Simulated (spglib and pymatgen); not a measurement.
# Cr$_{2}$Te$_{3}$ structure problem

Data:

```
CELL_PARAMETERS angstrom
      6.89593     0.00000     0.00000
     -3.44797     5.97205     0.00000
      0.00000     0.00000    12.50215
ATOMIC_POSITIONS crystal
  Cr 0.33333 0.66667 0.25000
  Cr 0.66667 0.33333 0.75000
  Cr 0.00000 0.00000 0.00000
  Cr 0.00000 0.00000 0.50000
  Cr 0.33333 0.66667 0.99146
  Cr 0.66667 0.33333 0.00854
  Cr 0.33333 0.66667 0.50854
  Cr 0.66667 0.33333 0.49146
  Te 0.32879 0.99218 0.37891
  Te 0.67121 0.00782 0.62109
  Te 0.00782 0.33662 0.37891
  Te 0.99218 0.66338 0.62109
  Te 0.66338 0.67121 0.37891
  Te 0.33662 0.32879 0.62109
  Te 0.00782 0.67121 0.12109
  Te 0.99218 0.32879 0.87891
  Te 0.66338 0.99218 0.12109
  Te 0.33662 0.00782 0.87891
  Te 0.32879 0.33662 0.12109
  Te 0.67121 0.66338 0.87891
```

Problem. What is the symmetry of this crystal? Give space group, standard cell and sites.

Solution. Trigonal, point group -3m, Pearson symbol hP20; the primitive cell holds 20 atoms. Sites, in one of the equivalent choices of origin:

Space group P-31c (No. 163); a = 6.8959 Å, b = 6.8959 Å, c = 12.5022 Å, α = 90.00°, β = 90.00°, γ = 120.00°

```json
[
 {"atom": "Cr", "site": "2c", "symmetry": "3.2", "x": "0.3333", "y": "0.6667", "z": "0.2500"},
 {"atom": "Cr", "site": "2b", "symmetry": "-3..", "x": "0.0000", "y": "0.0000", "z": "0.0000"},
 {"atom": "Cr", "site": "4f", "symmetry": "3..", "x": "0.6667", "y": "0.3333", "z": "0.0085"},
 {"atom": "Te", "site": "12i", "symmetry": "1", "x": "0.0078", "y": "0.3366", "z": "0.3789"}
]
```

The structure is the DFT-relaxed one (GGA, GGA+U or r2SCAN) of Materials Project entry mp-2750. Analysis: spglib and pymatgen, 0.01 Å.
